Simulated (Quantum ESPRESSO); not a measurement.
## Quick settings and what they miss: RbBH₄ (P1, 6 atoms in the cell)

Self-consistent single point.

```
CELL_PARAMETERS angstrom
      0.00000     3.45324     3.45324
      3.45324     0.00000     3.45324
      3.45324     3.45324     0.00000
ATOMIC_POSITIONS crystal
  Rb 0.00200 0.00079 0.99818
  B  0.49853 0.50221 0.49731
  H  0.59391 0.60758 0.60218
  H  0.19798 0.59816 0.59709
  H  0.59757 0.60491 0.19905
  H  0.61002 0.18635 0.60620
```

Method of the run: LDA (PZ), GBRV 1.5 ultrasoft (LDA) pseudopotentials (plane waves; Quantum ESPRESSO 7.5).

Base settings: ecutwfc = 40 Ry; ecutrho = 200 Ry; occupations = fixed; potentials = {Rb: rb_lda_v1.uspp.F.UPF, B: b_lda_v1.4.uspp.F.UPF, H: h_lda_v1.4.uspp.F.UPF}; K_POINTS = automatic 7 7 7 0 0 0; nbnd = 12; conv_thr = 1e-10 Ry; mixing_beta = 0.7.

Tight run (finer mesh or higher cutoff; not a proven limit): ecutwfc: 40 Ry → 56 Ry; ecutrho: 200 Ry → 280 Ry; conv_thr: 1e-10 Ry → 7.3e-11 Ry; K_POINTS: automatic 7 7 7 0 0 0 → automatic 10 10 10 0 0 0. It gave top of the valence band (on the code's own zero) -0.90 eV; gap on the k-point mesh 5.53 eV; pressure -0.28 GPa; largest force (vector length) 1.134 eV/Å.

Quick runs, as changes from the base:
- A: the base itself
- B: ecutwfc: 40 Ry → 30 Ry; ecutrho: 200 Ry → 240 Ry; pseudopotentials: {Rb: rb_lda_v1.uspp.F.UPF, B: b_lda_v1.4.uspp.F.UPF, H: h_lda_v1.4.uspp.F.UPF} → {Rb: Rb_ONCV_PBE-1.0.oncvpsp.upf, B: b_pbe_v1.4.uspp.F.UPF, H: H.pbe-rrkjus_psl.1.0.0.UPF}; K_POINTS: automatic 7 7 7 0 0 0 → automatic 2 2 2 1 1 1; input_dft: default → pbesol [PBEsol]
- C: ecutwfc: 40 Ry → 30 Ry; ecutrho: 200 Ry → 240 Ry; pseudopotentials: {Rb: rb_lda_v1.uspp.F.UPF, B: b_lda_v1.4.uspp.F.UPF, H: h_lda_v1.4.uspp.F.UPF} → {Rb: Rb_ONCV_PBE-1.0.oncvpsp.upf, B: b_pbe_v1.4.uspp.F.UPF, H: H.pbe-rrkjus_psl.1.0.0.UPF}; K_POINTS: automatic 7 7 7 0 0 0 → automatic 8 8 8 1 1 1; input_dft: default → pbesol [PBEsol]
- D: ecutwfc: 40 Ry → 48 Ry; ecutrho: 200 Ry → 384 Ry; pseudopotentials: {Rb: rb_lda_v1.uspp.F.UPF, B: b_lda_v1.4.uspp.F.UPF, H: h_lda_v1.4.uspp.F.UPF} → {Rb: Rb_ONCV_PBE-1.0.oncvpsp.upf, B: b_pbe_v1.4.uspp.F.UPF, H: H.pbe-rrkjus_psl.1.0.0.UPF}; K_POINTS: automatic 7 7 7 0 0 0 → automatic 2 2 2 0 0 0; input_dft: default → pbesol [PBEsol]
- E: ecutwfc: 40 Ry → 28 Ry; ecutrho: 200 Ry → 140 Ry; K_POINTS: automatic 7 7 7 0 0 0 → automatic 8 8 8 0 0 0

Dashes: energy of B, C, D, another energy zero; time of B, D, under 30 s.

Gaps are read on each run's own mesh, which may miss the band edges.

† marks runs with another functional, U, potentials or spin treatment: their distance from the tight run is not a convergence error alone.

The count of work is k-points × plane waves × bands × iterations; it is no time. Core times come from one kind of shared machine and are given to one figure; runs under 30 s give none.

The starting cell comes from a database of computed structures (which also holds hypothetical and non-ambient phases and stackings), without a prior relaxation at this level. Its atoms were displaced at random from the sites of space group no. 216. In the base run, forces exceed 1 eV/Å.

| run | energy less tight (meV/atom) | pressure less tight (GPa) | largest miss in a force vector (eV/Å) | gap on the mesh less tight (eV) | count of work / tight | core time / tight (rough) |
|---|---|---|---|---|---|---|
| A | 0.5 | 0.02 | 0.001 | 0.031 | 0.21 | 0.2 |
| B† | – | 0.30 | 0.050 | 1.183 | 0.012 | – |
| C† | – | 0.33 | 0.051 | 0.329 | 0.80 | 1.0 |
| D† | – | 1.10 | 0.112 | 0.259 | 0.014 | – |
| E | 6.6 | -0.38 | 0.013 | 0.001 | 0.18 | 0.2 |

Among the runs at the tight run's level, the energy misses run from 0.5 to 6.6 meV/atom.

Left out of this page: 2 runs of the series outside the window shown, repeating another row's setting, or not comparable.
